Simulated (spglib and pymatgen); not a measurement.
Ti2CuSb3: tetragonal, a = 3.8079 Å, b = 3.8079 Å, c = 8.2739 Å, α = 90.00°, β = 90.00°, γ = 90.00°.

### Question
Give the spacings of the planes (013) and (2 1 -1) and the angle between them.

### Answer
d(013) = 2.234 Å, d(2 1 -1) = 1.668 Å, angle between normals 84.6°; both lie in the zone [-2 3 -1].

### Question
Give the spacings of the planes (3 -1 0) and (2 1 -2) and the angle between them.

### Answer
d(3 -1 0) = 1.204 Å, d(2 1 -2) = 1.575 Å, angle between normals 49.2°; both lie in the zone [265].

### Question
Compute d for (023) and (1 -1 3) and their interplanar angle.

### Answer
d(023) = 1.567 Å, d(1 -1 3) = 1.927 Å, angle between normals 91.1°; both lie in the zone [9 3 -2].

Coordinates from mp-505804 of the Materials Project (computed, not measured). By spglib and pymatgen, symprec 0.01 Å.
